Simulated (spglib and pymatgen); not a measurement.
Space group R3m, hexagonal axes (No. 160); a = b = 4.533 Å, c = 22.200 Å, α = β = 90.00°, γ = 120.00°

| atom | site | symmetry | x | y | z |
|---|---|---|---|---|---|
| Zn | 3a | 3m | 0.0000 | 0.0000 | 0.5002 |
| Cd | 3a | 3m | 0.0000 | 0.0000 | 0.9994 |
| Te | 3a | 3m | 0.0000 | 0.0000 | 0.8703 |
| Te | 3a | 3m | 0.0000 | 0.0000 | 0.3801 |

In the conventional cell, repeated periodically, the Zn atom at (0.0000, 0.0000, 0.5002) of the first cell is removed; no atom relaxes.

**Question.** Which space group has the crystal after this change?

**Answer.** Trigonal, point group 3m (order 6, from 6), Pearson symbol hP11. Sites in one of the equivalent settings:

Space group P3m1 (No. 156); a = 4.533 Å, b = 4.533 Å, c = 22.200 Å, α = 90.00°, β = 90.00°, γ = 120.00°

| atom | site | symmetry | x | y | z |
|---|---|---|---|---|---|
| Zn | 1b | 3m. | 0.3333 | 0.6667 | 0.1669 |
| Cd | 1c | 3m. | 0.6667 | 0.3333 | 0.3327 |
| Te | 1c | 3m. | 0.6667 | 0.3333 | 0.2037 |
| Te | 1b | 3m. | 0.3333 | 0.6667 | 0.0467 |
| Cd | 1b | 3m. | 0.3333 | 0.6667 | 0.6661 |
| Te | 1b | 3m. | 0.3333 | 0.6667 | 0.5370 |
| Te | 1a | 3m. | 0.0000 | 0.0000 | 0.3801 |
| Zn | 1c | 3m. | 0.6667 | 0.3333 | 0.8335 |
| Cd | 1a | 3m. | 0.0000 | 0.0000 | 0.9994 |
| Te | 1a | 3m. | 0.0000 | 0.0000 | 0.8703 |
| Te | 1c | 3m. | 0.6667 | 0.3333 | 0.7134 |

Structure: Materials Project mp-1215406, relaxed with DFT. By spglib and pymatgen, symprec 0.01 Å.
